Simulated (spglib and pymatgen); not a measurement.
# LiTbGe structure problem

A powder of LiTbGe is hexagonal.

Simulated powder pattern, Cu Kα, λ = 1.54184 Å (kinematic, ideal powder, no thermal factors, no anomalous dispersion; the 18 strongest lines at most, above 1 %, up to 2θ = 90°):

```json
[
 {"2θ (°)": "14.46", "I/Imax (%)": "24"},
 {"2θ (°)": "20.94", "I/Imax (%)": "39"},
 {"2θ (°)": "25.18", "I/Imax (%)": "39"},
 {"2θ (°)": "29.15", "I/Imax (%)": "40"},
 {"2θ (°)": "32.97", "I/Imax (%)": "81"},
 {"2θ (°)": "36.17", "I/Imax (%)": "100"},
 {"2θ (°)": "38.89", "I/Imax (%)": "19"},
 {"2θ (°)": "42.62", "I/Imax (%)": "23"},
 {"2θ (°)": "44.35", "I/Imax (%)": "15"},
 {"2θ (°)": "44.58", "I/Imax (%)": "23"},
 {"2θ (°)": "50.15", "I/Imax (%)": "12"},
 {"2θ (°)": "52.47", "I/Imax (%)": "16"},
 {"2θ (°)": "53.96", "I/Imax (%)": "25"},
 {"2θ (°)": "58.51", "I/Imax (%)": "31"},
 {"2θ (°)": "70.59", "I/Imax (%)": "15"},
 {"2θ (°)": "71.08", "I/Imax (%)": "22"},
 {"2θ (°)": "73.81", "I/Imax (%)": "12"},
 {"2θ (°)": "81.82", "I/Imax (%)": "12"}
]
```

Assign Miller indices and find the cell.

Centring P, a = 7.075 Å, b = 7.075 Å, c = 4.242 Å, α = 90.00°, β = 90.00°, γ = 120.00°. Lines: 14.46° (1 0 -1 0), 20.94° (0001), 25.18° (1 1 -2 0), 29.15° (2 0 -2 0), 32.97° (1 1 -2 1), 36.17° (2 0 -2 1), 38.89° (2 1 -3 0), 42.62° (0002), 44.35° (3 0 -3 0), 44.58° (2 1 -3 1), 50.15° (1 1 -2 2), 52.47° (2 0 -2 2), 53.96° (3 1 -4 0), 58.51° (3 1 -4 1), 70.59° (3 2 -5 1), 71.08° (3 1 -4 2), 73.81° (2 0 -2 3), 81.82° (5 0 -5 1). The structure behind the pattern has space group P-62m (No. 189); the lines alone need not fix it.

Coordinates from mp-1078961 of the Materials Project (computed, not measured). By spglib and pymatgen, symprec 0.01 Å.
